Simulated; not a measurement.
Convergence series on Li₃Bi (P1, 4 atoms in the cell)

```
CELL_PARAMETERS angstrom
      0.00000     3.34550     3.34550
      3.34550     0.00000     3.34550
      3.34550     3.34550     0.00000
ATOMIC_POSITIONS crystal
  Li 0.72910 0.74682 0.74642
  Li 0.27156 0.23042 0.25099
  Li 0.49273 0.50490 0.50267
  Bi 0.00661 0.01787 0.99992
```

Computed with PBE0 (plane waves, PAW).

The starting cell comes from a database of computed structures (which also holds hypothetical and non-ambient phases and stackings), without a prior relaxation at this level. Its atoms were displaced at random from the sites of space group no. 225. Spin-orbit coupling is off. The program's pressure includes its estimate of the finite-basis (Pulay) stress. Another mesh or the band path of this cell gives a smaller gap, so this value is not converged in the mesh.

Held fixed: basis.ecutwfc = 30.9 Ry; hamiltonian.xc = pbe0; hamiltonian.pseudopotentials = {kind: paw}, with the files named one by one; scf.occupations.method = gaussian; scf.occupations.width = 0.0037 Ry.

ΔF is the free energy per atom less that of the last row (6 6 6).

The series runs over kpoints.mp_grid.grid = 2 2 2; 3 3 3; 4 4 4; 5 5 5; 6 6 6.

From which setting on does the energy stay within 10 meV/atom of the last one?

From kpoints.mp_grid.grid = 5 5 5 on; the one before it is off by 16 meV/atom. Only the last setting checks this, so the series should go further.

From which setting on does the pressure stay within 0.5 GPa of the last one?

From kpoints.mp_grid.grid = 3 3 3 on; the one before it is off by 2.1 GPa. The value it settles on is 0.0 GPa at this level of theory and with the other settings as held.

| kpoints.mp_grid.grid | ΔF (meV/atom) | pressure (GPa) | largest force (eV/Å) | gap on the mesh (eV) | k-points | iterations |
|---|---|---|---|---|---|---|
| 2 2 2 | 376.2 | 2.09 | 0.264 | 1.480 | 8 | 22 |
| 3 3 3 | 67.9 | 0.23 | 0.332 | 1.992 | 14 | 14 |
| 4 4 4 | 16.2 | 0.01 | 0.370 | 1.367 | 36 | 14 |
| 5 5 5 | 3.7 | -0.01 | 0.383 | 1.551 | 63 | 14 |
| 6 6 6 | 0.00 | -0.01 | 0.388 | 1.332 | 112 | 14 |

The gap is read on the k-point mesh of the run and can differ from the gap over the whole zone at this level.

Keys are those of the program.
